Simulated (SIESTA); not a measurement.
SIESTA run on LiAgF4 (C2/c, 12 atoms in the cell): self-consistent single point.

Method: SIESTA 5.4.2 with GGA PBEsol, numerical atomic orbitals TZP, PseudoDojo PBEsol standard norm-conserving potentials (rewritten from UPF to PSML).

```
LiAgF4
1.0
    5.40541    -2.90827     0.00000
    5.40541     2.90827     0.00000
   -1.86264     0.00000     4.48441
Li Ag F
2 2 8
Direct
  0.82691   0.17309   0.75000
  0.17309   0.82691   0.25000
  0.00000   0.50000   0.50000
  0.50000   0.00000   0.00000
  0.75935   0.49855   0.67040
  0.24065   0.50145   0.32960
  0.50145   0.24065   0.82960
  0.49855   0.75935   0.17040
  0.99412   0.78878   0.82808
  0.00588   0.21122   0.17192
  0.21122   0.00588   0.67192
  0.78878   0.99412   0.32808
```

Reference input (self-consistent single point, DFT, GGA PBEsol, numerical atomic orbitals TZP, PseudoDojo PBEsol standard norm-conserving potentials (rewritten from UPF to PSML)): XC.functional = GGA; XC.authors = PBEsol; potentials = PseudoDojo PBEsol standard; PAO.BasisSize = TZP; PAO.EnergyShift = 0.01 Ry; MeshCutoff = 350 Ry; kgrid.MonkhorstPack = 4 4 4; OccupationFunction = FD; ElectronicTemperature = 10 K; PAO.Polarization.NonPerturbative = true; MaxSCFIterations = 150; SCF.Mixer.Method = Pulay. This run's input differs from it in these lines:

```diff
@@ -36,3 +36,3 @@
 PAO.BasisSize                TZP
-PAO.EnergyShift              0.01 Ry
+PAO.EnergyShift              0.0005 Ry
 PAO.Polarization.NonPerturbative true
```

The program printed (abridged):

```
        iscf     Eharris(eV)        E_KS(eV)     FreeEng(eV)     dDmax    Ef(eV) dHmax(eV)
   scf:    1   -14014.837353   -14126.334137   -14126.334137  2.582933 -5.130846 25.692823
   scf:    2   -14182.494692   -14160.614379   -14160.614379  0.773646 -8.864523  8.098895
   scf:    3   -14164.912762   -14164.988068   -14164.988068  1.136312 -8.909396  1.651771
   scf:    4   -14164.840215   -14165.071099   -14165.071099  0.314910 -8.193849  1.116048
   scf:    5   -14164.947709   -14165.121375   -14165.121375  0.353780 -8.566510  1.040433
   scf:    6   -14165.171435   -14165.180845   -14165.180845  0.123878 -9.357303  0.206761
   scf:    7   -14165.176562   -14165.180899   -14165.180899  0.049147 -9.361209  0.178539
   scf:    8   -14165.185190   -14165.184368   -14165.184368  0.017951 -9.393036  0.027917
   scf:    9   -14165.184121   -14165.184378   -14165.184378  0.008996 -9.383116  0.035496
   scf:   10   -14165.184498   -14165.184462   -14165.184462  0.004156 -9.389022  0.011116
   scf:   11   -14165.184478   -14165.184474   -14165.184474  0.000882 -9.390107  0.000405
   scf:   12   -14165.184474   -14165.184474   -14165.184474  0.000113 -9.390207  0.000447
   scf:   13   -14165.184474   -14165.184474   -14165.184474  0.000081 -9.390132  0.000009
SCF Convergence by DM+H criterion
max |DM_out - DM_in|         :     0.0000810043
max |H_out - H_in|      (eV) :     0.0000086944
SCF cycle converged after 13 iterations

Using DM_out to compute the final energy and forces

siesta: E_KS(eV) =           -14165.1845

siesta: E_KS - E_eggbox =    -14165.1845

siesta: Atomic forces (eV/Ang):
     1   -0.000000   -0.009240    0.000000
     2    0.000000    0.009240    0.000000
     3   -0.000001    0.000000    0.000000
     4    0.000000    0.000000   -0.000000
     5   -0.469358    0.248297    0.241275
     6    0.469358   -0.248297   -0.241275
     7    0.469358    0.248297   -0.241275
     8   -0.469358   -0.248297    0.241275
     9    0.247677    0.267971    0.361596
    10   -0.247677   -0.267971   -0.361596
    11   -0.247677    0.267971   -0.361596
   [... lines left out ...]
siesta: FreeEng =    -14165.184474
   [... lines left out ...]
siesta:    -0.035239    0.000000    0.002327
siesta:     0.000000   -0.015179   -0.000000
siesta:     0.002327    0.000000   -0.025594

siesta: Cell volume =        140.993395 Ang**3

siesta: Pressure (static):
siesta:                Solid            Molecule  Units
siesta:           0.00027596          0.00027708  Ry/Bohr**3
siesta:           0.02533762          0.02544036  eV/Ang**3
siesta:          40.59533486         40.75995275  kBar
```

The run converged in 13 iterations. Against the reference run the free energy drops by 263 meV/atom, the pressure goes from -0.14 to 4.06 GPa, the largest force goes from 0.504 to 0.583 eV/Å and the gap on the mesh hardly changes (1.198 to 1.190 eV).

The starting cell comes from a database of computed structures (which also holds hypothetical and non-ambient phases and stackings), without a prior relaxation at this level. Values carry the incompleteness of an atom-centred basis.

Cost on one core of a shared machine: roughly 3 min.
